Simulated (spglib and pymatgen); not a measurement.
Li3SbS4: orthorhombic, a = 7.9603 Å, b = 6.8495 Å, c = 6.4136 Å, α = 90.00°, β = 90.00°, γ = 90.00°.

Question: Compute d for (1 -1 1) and (1 1 -2) and their interplanar angle.

Answer: d(1 -1 1) = 4.035 Å, d(1 1 -2) = 2.728 Å, angle between normals 126.6°; both lie in the zone [132].

Question: Give the spacings of the planes (1 3 -2) and (-1 1 1) and the angle between them.

Answer: d(1 3 -2) = 1.811 Å, d(-1 1 1) = 4.035 Å, angle between normals 90.2°; both lie in the zone [514].

Question: Give the spacings of the planes (2 -2 1) and (-2 3 0) and the angle between them.

Answer: d(2 -2 1) = 2.406 Å, d(-2 3 0) = 1.980 Å, angle between normals 155.5°; both lie in the zone [-3 -2 2].

Coordinates from mp-756316 of the Materials Project (computed, not measured). (spglib and pymatgen; tolerance 0.01 Å.)
